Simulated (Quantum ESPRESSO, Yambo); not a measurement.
# Quasiparticle gap of YHSe

```xyz
3
Lattice="3.7946 0.0000 0.0000 -1.8973 3.2862 0.0000 0.0000 0.0000 3.8516" Properties=species:S:1:pos:R:3 pbc="T T T"
H      0.0000     2.1908     0.0000
Se     1.8973     1.0954     1.9258
Y      0.0000     0.0000     0.0000
```

Cell and atoms were relaxed with PBEsol from Materials Project entry mp-28797, within its symmetry.

Starting point: PBE (stringent potentials; pw.x of Quantum ESPRESSO, ONCV potentials, without SOC). G0W0 in Yambo: 3×3×4 Γ-centred k mesh, bands 11 to 223 and a 15 Ry block in the screening, 223 bands in G with the Bruneval-Gonze terminator, plasmon pole fitted at 27.2 eV.

- PBE gap along the band path: 1.50 eV
- PBE gap between the mesh's edge points (A → Γ): 1.50 eV
- G0W0 gap between the same points: 2.37 eV
- PBE smallest direct gap on the mesh (at A): 1.89 eV
- G0W0 direct gap at that point: 3.02 eV

```csv
k point,band,E PBE (eV),E QP (eV),shift (eV),Z
Γ,VB,-1.56,-2.18,-0.62,0.80
Γ,CB,1.50,1.66,0.17,0.81
A,VB,0.00,-0.70,-0.70,0.80
A,CB,1.89,2.31,0.42,0.81
K,VB,-0.72,-1.40,-0.69,0.80
K,CB,2.21,2.63,0.42,0.81
H,VB,-2.48,-3.32,-0.85,0.80
H,CB,4.25,4.58,0.33,0.80
```

Energies count from the PBE valence-band maximum.

Nearest settings tried, and what they do to the gap: 119 bands in G: -2 meV; 119 bands in W, 119 bands in G: -22 meV; 9 Ry block (151 vectors against 339): -55 meV. Not varied: mesh. So the settings aren't converged at that level.

Spin-orbit splittings are left out.

The structure is a Materials Project entry; no match was found in the copy of COD used, and its stability was not checked.
